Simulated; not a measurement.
**Convergence test for BBr3 (Pm-3m, 4 atoms in the cell)**

```
CELL_PARAMETERS angstrom
      4.07647     0.00000     0.00000
      0.00000     4.07647     0.00000
      0.00000     0.00000     4.07647
ATOMIC_POSITIONS crystal
  B  0.00000 0.00000 0.00000
  Br 0.50000 0.00000 0.00000
  Br 0.00000 0.00000 0.50000
  Br 0.00000 0.50000 0.00000
```

Method of the run: PBE (plane waves, PAW).

The starting cell was generated: these elements placed on a structure prototype, without a prior relaxation; it need not be a known phase or ordering of this composition. Its lattice was rescaled by a random factor within 2.5 % of one. In the base run, with a pressure of about 46 GPa the cell is away from its equilibrium volume at this level. The program's pressure includes its estimate of the finite-basis (Pulay) stress. The run gives no clean gap (levels at the Fermi energy touch, overlap or are partly filled at this smearing), which alone does not show that the compound is a metal.

Held fixed: hamiltonian.xc = pbe; hamiltonian.pseudopotentials = {kind: paw} (the program's default PAW files); scf.occupations.method = gaussian; scf.occupations.width = 0.0073 Ry.

ΔF is the free energy per atom less that of the last row (20 20 20).

```tsv
kpoints.mp_grid.grid	ΔF (meV/atom)	pressure (GPa)	k-points	iterations
1 1 1	1132.2	65.60	1	10
2 2 2	387.2	55.68	4	11
3 3 3	170.9	48.15	4	7
4 4 4	14.3	46.34	10	8
5 5 5	18.6	47.22	10	6
6 6 6	31.7	46.17	20	6
7 7 7	-4.3	46.03	20	6
8 8 8	6.4	46.26	35	6
9 9 9	9.4	46.02	35	6
11 11 11	2.2	46.06	56	6
13 13 13	-1.76	46.27	84	6
16 16 16	-0.61	46.28	165	6
20 20 20	0.00	46.07	286	6
```

Pressure within 1 GPa of the last row: from kpoints.mp_grid.grid = 6 6 6 on; the one before it is off by 1.2 GPa. The value it settles on is 46.1 GPa at this level of theory and with the other settings as held.

Energy within 2 meV/atom of the last row: from kpoints.mp_grid.grid = 13 13 13 on; the one before it is off by 2.2 meV/atom.

Keys are those of the program.
